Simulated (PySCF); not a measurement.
Calculation: PBE-D3(BJ)/def2-TZVP // r2SCAN-D4/def2-TZVP in PySCF. Isolated molecules, 0 K electronic values unless said otherwise. One relaxed conformer stands for a flexible species; it need not be the lowest. Excitations are Tamm–Dancoff values on a coarser integration grid. The basis has no diffuse functions, so Rydberg states are missing or too high.

Reference species (SMILES): `O(C)/C(=N/[H])N` (neutral, multiplicity 1).

```yaml
S1–T1 gap (TDA): 0.39 eV
S1 oscillator strength: 0.002
S1 excitation (TDA): 5.84 eV
```

After one change: the S1–T1 gap (TDA) is nearly the same; the S1 oscillator strength hardly moves; the S1 excitation (TDA) drops by 0.61 eV.

Question: Name the change that produced these shifts. The new species is one of these.
(A) `[H]/N=C/OCN`
(B) `[H]/N=C(\N)CO` (N–C–C–O torsion -159°, C–C–O–H torsion 72°)
(C) `[H]/N=C/NCO`
(D) `NCNC=O`

Answer: D, `NCNC=O`
